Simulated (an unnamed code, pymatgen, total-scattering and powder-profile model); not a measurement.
**Which form of Mg₂CoS₄?**

The pattern is calculated, not measured: kinematic powder X-ray diffraction, neutral independent atoms without anomalous dispersion, Lorentz-polarisation factor of an unpolarised beam without monochromator (pymatgen; no thermal factor).

Reference patterns for Cu Kα1 X-rays, λ = 1.54056 Å (the strongest 22 lines at most, each phase's strongest in the range = 100):

A. Mg2CoS4: C2/m, a = 11.587 Å, b = 3.628 Å, c = 6.396 Å, β = 117.47°, 14 atoms in the cell, 3.28 g/cm³.

```
2θ (°)   d (Å)      I     hkl
 15.60  5.6754   67.2     001
 17.11  5.1797   85.0  2 0 -1
 17.24  5.1404   26.8     200
 26.02  3.4213   42.5     110
 28.02  3.1815   14.6  2 0 -2
 28.27  3.1542    9.7     201
 28.29  3.1518   21.6  1 1 -1
 30.84  2.8965   38.0  4 0 -1
 31.50  2.8377   49.2     002
 32.54  2.7494   56.3     111
 34.08  2.6285   85.8  3 1 -1
 34.61  2.5898   35.1  4 0 -2
 34.88  2.5702    2.5     400
 36.02  2.4913  100.0     310
 37.93  2.3702    4.1  1 1 -2
 39.29  2.2914    9.4  3 1 -2
```

B. Mg2CoS4: Cm, a = 12.639 Å, b = 3.363 Å, c = 6.351 Å, β = 97.70°, 14 atoms in the cell, 2.93 g/cm³.

```csv
2θ (°),d (Å),I,hkl
14.06,6.2936,87.0,001
14.13,6.2625,100.0,200
18.59,4.7701,1.9,2 0 -1
21.30,4.1688,4.7,201
27.44,3.2477,7.6,110
30.00,2.9762,17.0,2 0 -2
30.10,2.9664,3.7,4 0 -1
30.51,2.9278,2.4,1 1 -1
31.41,2.8461,52.5,111
33.51,2.6719,1.1,202
33.60,2.6647,1.0,401
34.21,2.6189,2.9,310
35.99,2.4933,2.2,3 1 -1
37.68,2.3850,47.2,4 0 -2
38.29,2.3489,84.5,311
```

All phases are invented structures, not known compounds.

Simulated profile: kinematic lines, pseudo-Voigt shape with a Gaussian part from the instrument and a Lorentzian part 0.9λ/(D cos θ) + 4ε tan θ from the sample; no absorption or asymmetry.

The scan: X-rays of λ = 0.4138 Å; 2° to 9° in steps of 0.005°; instrument width H² = U tan²θ + V tan θ + W with U = 0.0013, V = -4.66e-05, W = 0.000173 deg²; strongest peak 30000 counts, Poisson noise, background 2 % of it at low angle. Picked peaks:

```tsv
2θ (°)	height
3.770	87.6
3.785	100.0
4.972	1.7
5.690	4.2
7.305	6.4
7.973	13.3
8.105	2.1
8.338	40.1
8.882	0.9
```

Q: Which form is this?

B (Mg2CoS4, Cm): its lines 201 (d = 4.169 Å) at 5.69°, 110 (d = 3.248 Å) at 7.31° and 1 1 -1 (d = 2.928 Å) at 8.10° stand free of the others.

The sample is form B alone (microstrain 0.0005).

Wall times in the study that this comes from, which may hold more runs than are used here (Mg2CoS4), all on 4 threads of Arm Neoverse V2, shared host:

| program | run | level | atoms | k-mesh | cutoff | runs | wall time |
| --- | --- | --- | --- | --- | --- | --- | --- |
| pymatgen | X-ray powder pattern | – | – | – | – | 2 | 1.2 to 1.3 s each |
| unnamed code | cell relaxation | PBE, spin-polarised | 7 | 8×8×5 | 420 eV | 2 | 2.5 to 15 min each |

[Logs are printed without paths, hosts, clocks, repeated set-up lines and the standing remarks that a program may print on its own settings, such as how far it seeks lower states.]

[A formula made up here can match a known compound.]
